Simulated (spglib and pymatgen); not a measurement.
## Rb2H4Pt: a form to analyse

Input:

```yaml
crystal:
  lattice:
    - [5.86185, 0.00000, 0.00000]
    - [0.00000, 5.86185, 0.00000]
    - [0.00000, 0.00000, 8.40442]
  atoms:
    - { symbol: Rb, position: [0.00000, 0.50000, 0.25000] }
    - { symbol: Rb, position: [0.00000, 0.50000, 0.75000] }
    - { symbol: Rb, position: [0.50000, 0.00000, 0.25000] }
    - { symbol: Rb, position: [0.50000, 0.00000, 0.75000] }
    - { symbol: H, position: [0.50000, 0.50000, 0.30376] }
    - { symbol: H, position: [0.50000, 0.50000, 0.69624] }
    - { symbol: H, position: [0.00000, 0.00000, 0.80376] }
    - { symbol: H, position: [0.00000, 0.00000, 0.19624] }
    - { symbol: H, position: [0.30069, 0.69931, 0.50000] }
    - { symbol: H, position: [0.69931, 0.30069, 0.50000] }
    - { symbol: H, position: [0.80069, 0.80069, 0.00000] }
    - { symbol: H, position: [0.19931, 0.19931, 0.00000] }
    - { symbol: Pt, position: [0.50000, 0.50000, 0.50000] }
    - { symbol: Pt, position: [0.00000, 0.00000, 0.00000] }
```

Question: What is the symmetry of this crystal? Give space group, standard cell and sites.

Answer: Tetragonal, point group 4/mmm, Pearson symbol tP14; the primitive cell holds 14 atoms. Sites, in one of the equivalent choices of origin:

Space group P4₂/mnm (No. 136); a = 5.862 Å, b = 5.862 Å, c = 8.404 Å, α = 90.00°, β = 90.00°, γ = 90.00°

| atom | site | symmetry | x | y | z |
|---|---|---|---|---|---|
| Rb | 4d | -4.. | 0.0000 | 0.5000 | 0.2500 |
| H | 4e | 2.mm | 0.0000 | 0.0000 | 0.1962 |
| H | 4f | m.2m | 0.1993 | 0.1993 | 0.0000 |
| Pt | 2a | m.mm | 0.0000 | 0.0000 | 0.0000 |

The structure is the DFT-relaxed one (GGA, GGA+U or r2SCAN) of Materials Project entry mp-642735. Analysis: spglib and pymatgen, 0.01 Å.
